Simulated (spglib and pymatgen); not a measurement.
The cell below is in an arbitrary setting: basis, origin, orientation and order of atoms are not standard.

```yaml
crystal:
  lattice:
    - [-5.16386, 5.41281, 9.45722]
    - [-5.44397, -1.03117, -5.93018]
    - [-1.31525, -3.83248, -4.83219]
  atoms:
    - { symbol: Li, position: [0.69201, 0.54525, 0.89582] }
    - { symbol: Mg, position: [0.19194, 0.04532, 0.89554] }
    - { symbol: Mg, position: [0.35868, 0.37858, 0.06248] }
    - { symbol: Mg, position: [0.69215, 0.54511, 0.39617] }
    - { symbol: Mg, position: [0.85745, 0.87981, 0.56126] }
    - { symbol: Mg, position: [0.36113, 0.37613, 0.56862] }
    - { symbol: Mg, position: [0.85745, 0.87981, 0.05758] }
    - { symbol: Mg, position: [0.19194, 0.04532, 0.39575] }
```

### Question
What is the symmetry of this crystal? Give space group, standard cell and sites.

### Answer
Hexagonal, point group -6m2, Pearson symbol hP8; the primitive cell holds 8 atoms. Sites, in one of the equivalent choices of origin:

Space group P-6m2 (No. 187); a = b = 6.306 Å, c = 5.109 Å, α = β = 90.00°, γ = 120.00°

| atom | site | symmetry | x | y | z |
|---|---|---|---|---|---|
| Li | 1f | -6m2 | 0.6667 | 0.3333 | 0.5000 |
| Mg | 3k | mm2 | 0.1666 | 0.3332 | 0.5000 |
| Mg | 3j | mm2 | 0.3358 | 0.1679 | 0.0000 |
| Mg | 1c | -6m2 | 0.3333 | 0.6667 | 0.0000 |

Structure: Materials Project mp-1016274, relaxed with DFT. (spglib and pymatgen; tolerance 0.01 Å.)
